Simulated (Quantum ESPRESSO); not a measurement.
```
CELL_PARAMETERS angstrom
      4.66727     0.00000     0.00000
     -2.33363     4.04197     0.00000
      0.00000     0.00000     5.18280
ATOMIC_POSITIONS crystal
  Be 0.47442 0.00000 0.33333
  Be 0.00000 0.47442 0.66667
  Be 0.52558 0.52558 0.00000
  F  0.41116 0.27728 0.22227
  F  0.72272 0.13388 0.55560
  F  0.86612 0.58884 0.88894
  F  0.27728 0.41116 0.77773
  F  0.13388 0.72272 0.44440
  F  0.58884 0.86612 0.11106
```
The cell was made here from a computed Materials Project entry: Be1 and its equivalents moved by 0.04 Å along (1.00, 0.00, 0.00), space group kept. The parent is BeF2 in P3₁21; whether this form has been observed was not checked. Stability against distortions was not tested.

A lattice sum over point charges, one formal value an element (Be +2, F -1), with no Sternheimer factor, costs far less than a self-consistent run. Taken along the main axis of each site's self-consistent tensor, it gives:

```csv
site,"V along that axis, point charges (a.u.)"
"F (atoms 4, 5, 6, 7, 8, 9)",0.226
```

Task: How do the values of a PBE PAW density (pw.x of a modified build of Quantum ESPRESSO, JTH datasets) with the all-electron reconstruction of Petrilli and co-workers compare?

Result: 
```
site  Vzz, PAW (a.u.)  PAW over point charges
----  ---------------  ----------------------
F               1.056                     4.7
```
  Cores are frozen. Against all-electron runs on small test molecules, this scheme's |Vzz| missed by −6 to +4 % (−29 % in KF) on F.
